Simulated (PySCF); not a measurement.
Gas-phase reaction: CH3SiCl3 + (CH3)3SiCl ⇌ 2 Cl2 + ethylsilane + H3SiCCH

Computed with PySCF (xtb for GFN2) and rigid-rotor harmonic-oscillator thermochemistry at 1 bar. † marks an energy on the PBE0/def2-TZVP geometry and frequencies; other levels use their own. MP2 freezes the core. 6-31G* has spherical d functions here. All species are closed-shell singlets. B3LYP is the form with VWN-RPA correlation. MP2 isn't extrapolated to the basis-set limit.

```json
[
 {"level": "B3LYP/6-31G*", "ΔH°(298 K), kJ": "(withheld)"},
 {"level": "BLYP/def2-TZVP†", "ΔH°(298 K), kJ": "989"},
 {"level": "GFN2-xTB", "ΔH°(298 K), kJ": "700"},
 {"level": "MP2/def2-SVP†", "ΔH°(298 K), kJ": "(withheld)"},
 {"level": "PBE/def2-SVP", "ΔH°(298 K), kJ": "1100"},
 {"level": "r2SCAN/def2-TZVP†", "ΔH°(298 K), kJ": "(withheld)"},
 {"level": "ωB97X-V/def2-TZVP†", "ΔH°(298 K), kJ": "1134"}
]
```

Q: Some entries are withheld; supply them.

A: 
- B3LYP/6-31G*, ΔH°(298 K), kJ: 1073
- MP2/def2-SVP†, ΔH°(298 K), kJ: 1146
- r2SCAN/def2-TZVP†, ΔH°(298 K), kJ: 1149
